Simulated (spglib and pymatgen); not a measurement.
# PrGaPt structure problem

Space group Pnma (No. 62); a = 7.2519 Å, b = 4.5195 Å, c = 7.7142 Å, α = β = γ = 90.00°

```json
[
 {"atom": "Pr", "site": "4c", "symmetry": ".m.", "x": "0.0192", "y": "0.2500", "z": "0.6979"},
 {"atom": "Ga", "site": "4c", "symmetry": ".m.", "x": "0.1708", "y": "0.2500", "z": "0.0782"},
 {"atom": "Pt", "site": "4c", "symmetry": ".m.", "x": "0.2890", "y": "0.2500", "z": "0.4051"}
]
```

Q: Compute the powder pattern for Cu Kα radiation (λ = 1.54184 Å).

A: Simulated powder pattern, Cu Kα, λ = 1.54184 Å (kinematic, ideal powder, no thermal factors, no anomalous dispersion; the 30 strongest lines at most, above 1 %, up to 2θ = 90°):

| 2θ (°) | I/Imax (%) | hkl |
|---|---|---|
| 24.55 | 5.2 | (200) |
| 25.94 | 35 | (111) |
| 26.17 | 20 | (102) |
| 32.93 | 45 | (112) |
| 33.75 | 100 | (211) |
| 33.93 | 31 | (202) |
| 37.10 | 7.7 | (103) |
| 39.05 | 26 | (301) |
| 39.89 | 44 | (020) |
| 40.36 | 60 | (013) |
| 44.08 | 7.9 | (311) |
| 44.22 | 10 | (302) |
| 47.81 | 11 | (213) |
| 48.34 | 7.9 | (122) |
| 48.82 | 6.4 | (312) |
| 50.33 | 5.6 | (400) |
| 53.35 | 17 | (222) |
| 53.84 | 6.9 | (204) |
| 54.54 | 5.6 | (410) |
| 57.05 | 17 | (321) |
| 61.06 | 7.9 | (322) |
| 61.44 | 6.6 | (105) |
| 65.24 | 20 | (314) |
| 68.05 | 5.4 | (132) |
| 68.54 | 13 | (231) |
| 69.07 | 6.6 | (224) |
| 72.73 | 14 | (512) |
| 72.75 | 11 | (033) |
| 75.80 | 7.2 | (125) |
| 76.17 | 5.8 | (315) |

The structure is the DFT-relaxed one (GGA, GGA+U or r2SCAN) of Materials Project entry mp-1101824. Worked out with spglib and pymatgen to 0.01 Å.
